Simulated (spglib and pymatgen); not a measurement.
The cell below is in an arbitrary setting: basis, origin, orientation and order of atoms are not standard.

```
CELL_PARAMETERS angstrom
      4.71807    -1.24190    -6.44484
      4.70654     9.45375     5.54805
      8.47817     5.23547     6.55868
ATOMIC_POSITIONS crystal
  Cr 0.21113 0.26278 0.90382
  Cr 0.17733 0.14118 0.44522
  Cr 0.71113 0.44818 0.21842
  Cr 0.67733 0.95578 0.13062
  H  0.71783 0.89218 0.61792
  H  0.21783 0.66898 0.34112
  H  0.30443 0.62398 0.16292
  H  0.08403 0.77998 0.18612
  H  0.80443 0.80058 0.48632
  H  0.67063 0.51178 0.73112
  H  0.58403 0.60338 0.86272
  H  0.17063 0.73498 0.00792
  K  0.97663 0.43388 0.98662
  K  0.47663 0.29648 0.62402
  K  0.91183 0.10748 0.72502
  K  0.41183 0.97008 0.36242
  O  0.77683 0.75068 0.28542
  O  0.76033 0.22528 0.81552
  O  0.80173 0.62248 0.64692
  O  0.71513 0.03668 0.19492
  O  0.62813 0.17868 0.53352
  O  0.67333 0.36728 0.15412
  O  0.11163 0.00848 0.20842
  O  0.26033 0.90908 0.63172
  O  0.61163 0.65328 0.06362
  O  0.45793 0.80368 0.22872
  O  0.12813 0.49488 0.71732
  O  0.21513 0.24328 0.48832
  O  0.30173 0.78188 0.98752
  O  0.17333 0.16068 0.86072
  O  0.27683 0.39548 0.14062
  O  0.93053 0.60028 0.12032
  O  0.43053 0.38408 0.83652
  O  0.58673 0.78148 0.70212
  O  0.95793 0.01988 0.51252
  O  0.08673 0.62208 0.36152
  Zn 0.44423 0.79738 0.82912
  Zn 0.94423 0.60658 0.51992
```

Problem. Find the space group, the conventional cell and the occupied Wyckoff positions.

Solution. Monoclinic, point group 2/m, Pearson symbol mS76; the primitive cell holds 38 atoms. Sites, in one of the equivalent choices of origin:

Space group C2/c (No. 15); a = 15.1100 Å, b = 5.7481 Å, c = 12.5324 Å, α = 90.00°, β = 115.02°, γ = 90.00°

| atom | site | symmetry | x | y | z |
|---|---|---|---|---|---|
| K | 8f | 1 | 0.1308 | 0.1813 | 0.5440 |
| Zn | 4e | 2 | 0.0000 | 0.1546 | 0.7500 |
| Cr | 8f | 1 | 0.1134 | 0.3427 | 0.2099 |
| H | 8f | 1 | 0.3050 | 0.3616 | 0.1336 |
| H | 8f | 1 | 0.3499 | 0.1617 | 0.0896 |
| O | 8f | 1 | 0.1671 | 0.3533 | 0.3551 |
| O | 8f | 1 | 0.1961 | 0.3581 | 0.1559 |
| O | 8f | 1 | 0.0385 | 0.5724 | 0.1596 |
| O | 8f | 1 | 0.0491 | 0.0919 | 0.1643 |
| O | 8f | 1 | 0.3573 | 0.3297 | 0.1071 |

Coordinates from mp-1195983 of the Materials Project (computed, not measured). Worked out with spglib and pymatgen to 0.01 Å.
